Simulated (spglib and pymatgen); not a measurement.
Simulated powder pattern, Cu Kα, λ = 1.54184 Å (kinematic, ideal powder, no thermal factors, no anomalous dispersion; the 14 strongest lines at most, above 1 %, up to 2θ = 90°):

```json
[
 {"2θ (°)": "25.56", "I/Imax (%)": "13"},
 {"2θ (°)": "27.75", "I/Imax (%)": "9.3"},
 {"2θ (°)": "36.51", "I/Imax (%)": "19"},
 {"2θ (°)": "36.53", "I/Imax (%)": "9.8"},
 {"2θ (°)": "36.66", "I/Imax (%)": "14"},
 {"2θ (°)": "37.65", "I/Imax (%)": "29"},
 {"2θ (°)": "39.21", "I/Imax (%)": "100"},
 {"2θ (°)": "41.26", "I/Imax (%)": "9.8"},
 {"2θ (°)": "43.97", "I/Imax (%)": "9.2"},
 {"2θ (°)": "45.96", "I/Imax (%)": "12"},
 {"2θ (°)": "48.42", "I/Imax (%)": "29"},
 {"2θ (°)": "52.36", "I/Imax (%)": "12"},
 {"2θ (°)": "55.95", "I/Imax (%)": "10"},
 {"2θ (°)": "84.14", "I/Imax (%)": "10.0"}
]
```

**Question.** Which structure gives this pattern?
A) DySi3Ni5, Pnma (No. 62), a = 18.5651 Å, b = 3.7596 Å, c = 6.5736 Å, α = β = γ = 90.00°
B) Dy2Ti3Si4, P4₁2₁2 (No. 92), a = b = 7.0472 Å, c = 12.9359 Å, α = β = γ = 90.00°
C) ErSiNi3, I4mm (No. 107), a = b = 3.7838 Å, c = 10.0818 Å, α = β = γ = 90.00°
D) Y3(SiNi)2, Immm (No. 71), a = 4.0580 Å, b = 4.1193 Å, c = 16.9829 Å, α = β = γ = 90.00°

**Answer.** A, DySi3Ni5, Pnma (No. 62), a = 18.5651 Å, b = 3.7596 Å, c = 6.5736 Å, α = β = γ = 90.00°

Other candidates: Dy2Ti3Si4, DFT-relaxed, Materials Project mp-19950; Y3(SiNi)2, DFT-relaxed, Materials Project mp-1207763; ErSiNi3, DFT-relaxed, Materials Project mp-1225459.

Structure: Materials Project mp-1213227, relaxed with DFT. Analysis: spglib and pymatgen, 0.01 Å.
